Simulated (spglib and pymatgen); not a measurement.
```cif
data_F2O8P2W2
_chemical_formula_sum 'P2 W2 O8 F2'
_space_group_name_H-M_alt 'P-1'
_space_group_IT_number 2
_space_group_name_Hall '-P 1'
_cell_length_a 5.38159
_cell_length_b 5.38507
_cell_length_c 7.72599
_cell_angle_alpha 106.323
_cell_angle_beta 109.044
_cell_angle_gamma 94.975
loop_
_atom_site_label
_atom_site_type_symbol
_atom_site_symmetry_multiplicity
_atom_site_Wyckoff_symbol
_atom_site_fract_x
_atom_site_fract_y
_atom_site_fract_z
_atom_site_occupancy
P1 P 2 i 0.11496 0.42514 0.76197 1
W1 W 1 a 0.00000 0.00000 0.00000 1
W2 W 1 h 0.50000 0.50000 0.50000 1
O1 O 2 i 0.81358 0.27832 0.11567 1
O2 O 2 i 0.15570 0.26040 0.89917 1
O3 O 2 i 0.17879 0.65356 0.38449 1
O4 O 2 i 0.30418 0.36436 0.65023 1
F1 F 2 i 0.32890 0.14669 0.26480 1
```

Q: Decompose the zone-centre vibrations into irreducible representations and say which are IR or Raman active.

A: Point group -1, 14 atoms in the primitive cell, 42 modes. Γ = 18Ag + 24Au. Acoustic: 3Au. IR active: 21Au. Raman active: 18Ag. Silent: none. (Labels as in phonopy's character tables, standard setting.)

Structure: Materials Project mp-25432, relaxed with DFT. Worked out with spglib and pymatgen to 0.01 Å.
